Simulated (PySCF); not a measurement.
Gas-phase reaction: C₂Cl₄ + 2 CCl₄ = 4 CCl₃

Energies from PySCF, thermal terms from the rigid-rotor harmonic-oscillator model, ideal gas at 1 bar. Table values come from the NASA 1993 polynomials. † marks an energy on the PBE0/def2-TZVP geometry and frequencies; other levels use their own. 6-31G* has spherical d functions here. Open shells (unrestricted): CCl₃ (multiplicity 2); the rest are closed-shell singlets. B3LYP is the form with VWN-RPA correlation. The table's entry may be an old estimate for C₂Cl₄, CCl₃ (not checked at source).

```
level               ΔH°(298 K), kJ
------------------  --------------
table                        521.7
B3LYP/6-31G*                     …
B3LYP/def2-TZVP†             404.2
BLYP/def2-TZVP†              394.6
HF/6-31G*                        …
HF/def2-TZVP†                246.1
M06-2X/def2-TZVP†            485.3
PBE0/def2-QZVP†                  …
PBE0/def2-TZVP                   …
r2SCAN/def2-TZVP†            400.5
LDA/def2-TZVP†               520.6
ωB97X-V/def2-TZVP†           458.8
```

### Question
What belongs in the gaps?

### Answer

- B3LYP/6-31G*, ΔH°(298 K), kJ: 420.1
- HF/6-31G*, ΔH°(298 K), kJ: 251.1
- PBE0/def2-QZVP†, ΔH°(298 K), kJ: 414.8
- PBE0/def2-TZVP, ΔH°(298 K), kJ: 418.5
